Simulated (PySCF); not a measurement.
H₄Si₂, charge -1, multiplicity 2. Atoms are numbered in the order given.

```xyz
6

Si    -1.1595     0.1462     0.0000
Si     1.1595    -0.1462     0.0000
H     -1.6722    -0.7097    -1.1648
H     -1.6722    -0.7097     1.1648
H      1.6722     0.7097     1.1648
H      1.6722     0.7097    -1.1648
```
Charge -1, spin multiplicity 2.

Geometry: PBE-D3(BJ)/def2-TZVPD. The multiplicity is an assumed one; other spin states were not compared.

Level of theory: PBE/def2-TZVPD in PySCF.

Mulliken values depend strongly on the basis, most of all with diffuse functions as here. ESP charges are fitted to the potential on shells at 1.4 to 2.0 van der Waals radii. Atomic charges (e):

```tsv
atom	ESP fit	meta-Löwdin	Mulliken	Mulliken spin
Si1	-0.47	[?]	-0.42	0.47
Si2	-0.47	[?]	-0.42	0.47
H3	-0.01	[?]	-0.04	0.02
H4	-0.01	[?]	-0.04	0.02
H5	-0.01	[?]	-0.04	0.02
H6	-0.01	[?]	-0.04	0.02
```

Question: Some entries are withheld; supply them. (The exact figures need the calculation; the answer reports its results.)

Answer: 
- Si1, meta-Löwdin: -0.28
- Si2, meta-Löwdin: -0.28
- H3, meta-Löwdin: -0.11
- H4, meta-Löwdin: -0.11
- H5, meta-Löwdin: -0.11
- H6, meta-Löwdin: -0.11
